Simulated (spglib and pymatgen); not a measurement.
**La₄MgRu: a form to analyse**

```yaml
crystal:
  lattice:
    - [0.00000, 7.16129, 7.16129]
    - [7.16129, 0.00000, 7.16129]
    - [7.16129, 7.16129, 0.00000]
  atoms:
    - { symbol: La, position: [0.05940, 0.44060, 0.44060] }
    - { symbol: La, position: [0.05940, 0.05940, 0.44060] }
    - { symbol: La, position: [0.44060, 0.05940, 0.05940] }
    - { symbol: La, position: [0.44060, 0.44060, 0.05940] }
    - { symbol: La, position: [0.44060, 0.05940, 0.44060] }
    - { symbol: La, position: [0.05940, 0.44060, 0.05940] }
    - { symbol: La, position: [0.65629, 0.65629, 0.65629] }
    - { symbol: La, position: [0.03113, 0.65629, 0.65629] }
    - { symbol: La, position: [0.65629, 0.03113, 0.65629] }
    - { symbol: La, position: [0.65629, 0.65629, 0.03113] }
    - { symbol: La, position: [0.18663, 0.81337, 0.81337] }
    - { symbol: La, position: [0.18663, 0.18663, 0.81337] }
    - { symbol: La, position: [0.81337, 0.18663, 0.18663] }
    - { symbol: La, position: [0.81337, 0.81337, 0.18663] }
    - { symbol: La, position: [0.81337, 0.18663, 0.81337] }
    - { symbol: La, position: [0.18663, 0.81337, 0.18663] }
    - { symbol: Mg, position: [0.42240, 0.73280, 0.42240] }
    - { symbol: Mg, position: [0.42240, 0.42240, 0.73280] }
    - { symbol: Mg, position: [0.42240, 0.42240, 0.42240] }
    - { symbol: Mg, position: [0.73280, 0.42240, 0.42240] }
    - { symbol: Ru, position: [0.86370, 0.86370, 0.40890] }
    - { symbol: Ru, position: [0.86370, 0.86370, 0.86370] }
    - { symbol: Ru, position: [0.40890, 0.86370, 0.86370] }
    - { symbol: Ru, position: [0.86370, 0.40890, 0.86370] }
```

### Question
Give it as an XYZ file.

### Answer

```xyz
24
Lattice="0.0000 7.1613 7.1613 7.1613 0.0000 7.1613 7.1613 7.1613 0.0000" Properties=species:S:1:pos:R:3 pbc="T T T"
La     6.3105     3.5806     3.5806
La     3.5806     3.5806     0.8508
La     0.8508     3.5806     3.5806
La     3.5806     3.5806     6.3105
La     3.5806     6.3105     3.5806
La     3.5806     0.8508     3.5806
La     9.3998     9.3998     9.3998
La     9.3998     4.9228     4.9228
La     4.9228     9.3998     4.9228
La     4.9228     4.9228     9.3998
La    11.6496     7.1613     7.1613
La     7.1613     7.1613     2.6730
La     2.6730     7.1613     7.1613
La     7.1613     7.1613    11.6496
La     7.1613    11.6496     7.1613
La     7.1613     2.6730     7.1613
Mg     8.2727     6.0499     8.2727
Mg     8.2727     8.2727     6.0499
Mg     6.0499     6.0499     6.0499
Mg     6.0499     8.2727     8.2727
Ru     9.1135     9.1135    12.3704
Ru    12.3704    12.3704    12.3704
Ru    12.3704     9.1135     9.1135
Ru     9.1135    12.3704     9.1135
```

Structure: Materials Project mp-605878, relaxed with DFT. Worked out with spglib and pymatgen to 0.01 Å.
